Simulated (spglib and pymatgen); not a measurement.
```
CELL_PARAMETERS angstrom
     -4.53041     4.53041     4.53041
      4.53041    -4.53041     4.53041
      4.53041     4.53041    -4.53041
ATOMIC_POSITIONS crystal
  Nd 0.71120 0.71120 0.00000
  Nd 0.28880 0.28880 0.00000
  Nd 0.00000 0.71120 0.71120
  Nd 0.00000 0.28880 0.28880
  Nd 0.71120 0.00000 0.71120
  Nd 0.28880 0.00000 0.28880
  Ga 0.00000 0.00000 0.50000
  Ga 0.00000 0.50000 0.00000
  Ga 0.50000 0.50000 0.50000
  Ga 0.50000 0.00000 0.00000
  Ni 0.33738 0.33738 0.67476
  Ni 0.66262 0.66262 0.32524
  Ni 0.33738 0.66262 0.00000
  Ni 0.66262 0.33738 0.00000
  Ni 0.67476 0.33738 0.33738
  Ni 0.32524 0.66262 0.66262
  Ni 0.00000 0.33738 0.66262
  Ni 0.00000 0.66262 0.33738
  Ni 0.33738 0.67476 0.33738
  Ni 0.66262 0.32524 0.66262
  Ni 0.66262 0.00000 0.33738
  Ni 0.33738 0.00000 0.66262
```

Question: Give the reciprocal lattice vectors (with 2π) and the volume of the Brillouin zone.

Answer: rows in 1/Å:
```
0.0000  0.6934  0.6934
0.6934  0.0000  0.6934
0.6934  0.6934  0.0000
```

Zone volume 0.6669 Å⁻³.

Question: How many irreducible k-points remain of a Γ-centred 7×7×7 mesh, with time reversal?

Answer: 20 of 343.

Question: Which high-symmetry points and path would a band plot use?

Answer: Several could match; the one computed here: the path of Hinuma et al. (seekpath, lattice type cI1): Γ–H, H–N, N–Γ, Γ–P, P–H, P–N.

| point | k1 | k2 | k3 |
|---|---|---|---|
| Γ | 0.0000 | 0.0000 | 0.0000 |
| H | 0.5000 | -0.5000 | 0.5000 |
| N | 0.0000 | 0.0000 | 0.5000 |
| P | 0.2500 | 0.2500 | 0.2500 |

The structure is the DFT-relaxed one (GGA, GGA+U or r2SCAN) of Materials Project entry mp-1190620. Worked out with spglib and pymatgen to 0.01 Å.
